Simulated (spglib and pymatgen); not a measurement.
```cif
data_Ca18O36W6
_chemical_formula_sum 'Ca18 W6 O36'
_space_group_name_H-M_alt 'R-3 :H'
_space_group_IT_number 148
_space_group_name_Hall '-R 3'
_cell_length_a 9.38401
_cell_length_b 9.38401
_cell_length_c 11.00079
_cell_angle_alpha 90.000
_cell_angle_beta 90.000
_cell_angle_gamma 120.000
loop_
_atom_site_label
_atom_site_type_symbol
_atom_site_symmetry_multiplicity
_atom_site_Wyckoff_symbol
_atom_site_fract_x
_atom_site_fract_y
_atom_site_fract_z
_atom_site_occupancy
Ca1 Ca 18 f 0.26967 0.04141 0.29421 1
W1 W 3 a 0.00000 0.00000 0.00000 1
W2 W 3 b 0.00000 0.00000 0.50000 1
O1 O 18 f 0.18520 0.02719 0.09623 1
O2 O 18 f 0.15126 0.17752 0.39608 1
```

Task: Can this crystal be polar, piezoelectric or chiral, and how many independent tensor components has it?

Result: 
* **Point group**: -3
* **Centre of inversion**: yes
* **Chiral (Sohncke) group**: no
* **Spontaneous polarisation**: forbidden
* **Dielectric tensor**: 2 independent; non-zero ε11, ε22, ε33
* **Piezoelectric tensor**: all zero
* **Elastic tensor**: 7 independent; non-zero C11, C12, C13, C14, C15, C22, C23, C24, C25, C33, C44, C46, C55, C56, C66

(Cartesian frame: a along x, b in the xy plane; Voigt indices.)

Structure: Materials Project mp-781505, relaxed with DFT. (spglib and pymatgen; tolerance 0.01 Å.)
